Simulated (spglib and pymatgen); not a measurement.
# NdTl(WO4)2: a form to analyse

The cell below is in an arbitrary setting: basis, origin, orientation and order of atoms are not standard.

```
CELL_PARAMETERS angstrom
      6.61019    -4.04565     0.09265
      1.01224     1.66107     7.50245
     -0.69499    -9.43590    -9.29193
ATOMIC_POSITIONS crystal
  Nd 0.47100 0.16915 0.40607
  Nd 0.52192 0.11823 0.90607
  O  0.13281 0.24026 0.46664
  O  0.17526 0.83635 0.09750
  O  0.47189 0.90118 0.96664
  O  0.18666 0.08203 0.71464
  O  0.81766 0.45103 0.21464
  O  0.80626 0.20535 0.59750
  O  0.86011 0.04712 0.84550
  O  0.52103 0.38620 0.34550
  O  0.55729 0.62856 0.02418
  O  0.43563 0.65882 0.28796
  O  0.83957 0.75538 0.18365
  O  0.55299 0.04196 0.68365
  O  0.74511 0.44074 0.52418
  O  0.15335 0.53200 0.12849
  O  0.43993 0.24542 0.62849
  O  0.24781 0.84664 0.78796
  Tl 0.95067 0.68948 0.90607
  Tl 0.04225 0.59790 0.40607
  W  0.96271 0.06248 0.37736
  W  0.47267 0.55252 0.87736
  W  0.52025 0.73486 0.43478
  W  0.03021 0.22490 0.93478
```

Question: Find the space group, the conventional cell and the occupied Wyckoff positions.

Answer: Monoclinic, point group 2/m, Pearson symbol mS48; the primitive cell holds 24 atoms. Sites, in one of the equivalent choices of origin:

Space group C2/c (No. 15); a = 11.0215 Å, b = 10.9000 Å, c = 7.5532 Å, α = 90.00°, β = 129.87°, γ = 90.00°

```json
[
 {"atom": "Nd", "site": "4e", "symmetry": "2", "x": "0.0000", "y": "0.2245", "z": "0.2500"},
 {"atom": "Tl", "site": "4e", "symmetry": "2", "x": "0.0000", "y": "0.2042", "z": "0.7500"},
 {"atom": "W", "site": "8f", "symmetry": "1", "x": "0.1925", "y": "0.4950", "z": "0.2213"},
 {"atom": "O", "site": "8f", "symmetry": "1", "x": "0.3143", "y": "0.0655", "z": "0.0586"},
 {"atom": "O", "site": "8f", "symmetry": "1", "x": "0.2728", "y": "0.3439", "z": "0.3681"},
 {"atom": "O", "site": "8f", "symmetry": "1", "x": "0.0226", "y": "0.3933", "z": "0.4724"},
 {"atom": "O", "site": "8f", "symmetry": "1", "x": "0.1335", "y": "0.0805", "z": "0.1894"}
]
```

The structure is the DFT-relaxed one (GGA, GGA+U or r2SCAN) of Materials Project entry mp-1209958. (spglib and pymatgen; tolerance 0.01 Å.)
